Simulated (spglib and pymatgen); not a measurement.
**TmGa2Ni3 in P6/mmm**

Space group P6/mmm (No. 191); a = b = 8.883 Å, c = 3.886 Å, α = β = 90.00°, γ = 120.00°

```
atom  site  symmetry       x       y       z
----  ----  --------  ------  ------  ------
Tm      1a     6/mmm  0.0000  0.0000  0.0000
Tm      2d      -6m2  0.3333  0.6667  0.5000
Ga      6k       m2m  0.3170  0.3170  0.5000
Ni      3f       mmm  0.0000  0.5000  0.0000
Ni      6l       mm2  0.1809  0.3618  0.0000
```

In the conventional cell, repeated periodically, the Ga atom at (0.3170, 0.3170, 0.5000) of the first cell is replaced by Sc; no atom relaxes.

Which space group has the crystal after this change?

Orthorhombic, point group mm2 (order 4, from 24), Pearson symbol oS36. (No energy is implied.) Sites in one of the equivalent settings:

Space group Amm2 (No. 38); a = 3.886 Å, b = 15.386 Å, c = 8.883 Å, α = β = γ = 90.00°

```json
[
 {"atom": "Tm", "site": "2a", "symmetry": "mm2", "x": "0.0000", "y": "0.0000", "z": "0.0000"},
 {"atom": "Tm", "site": "4e", "symmetry": "m..", "x": "0.5000", "y": "0.1667", "z": "0.5000"},
 {"atom": "Ga", "site": "2b", "symmetry": "mm2", "x": "0.5000", "y": "0.5000", "z": "0.1830"},
 {"atom": "Sc", "site": "2b", "symmetry": "mm2", "x": "0.5000", "y": "0.5000", "z": "0.8170"},
 {"atom": "Ga", "site": "4e", "symmetry": "m..", "x": "0.5000", "y": "0.3415", "z": "0.3415"},
 {"atom": "Ga", "site": "4e", "symmetry": "m..", "x": "0.5000", "y": "0.1585", "z": "0.1585"},
 {"atom": "Ni", "site": "2a", "symmetry": "mm2", "x": "0.0000", "y": "0.0000", "z": "0.5000"},
 {"atom": "Ni", "site": "4d", "symmetry": "m..", "x": "0.0000", "y": "0.2500", "z": "0.2500"},
 {"atom": "Ni", "site": "4d", "symmetry": "m..", "x": "0.0000", "y": "0.1809", "z": "0.0000"},
 {"atom": "Ni", "site": "4d", "symmetry": "m..", "x": "0.0000", "y": "0.4096", "z": "0.2287"},
 {"atom": "Ni", "site": "4d", "symmetry": "m..", "x": "0.0000", "y": "0.0904", "z": "0.2713"}
]
```

Coordinates from mp-1106118 of the Materials Project (computed, not measured). (spglib and pymatgen; tolerance 0.01 Å.)
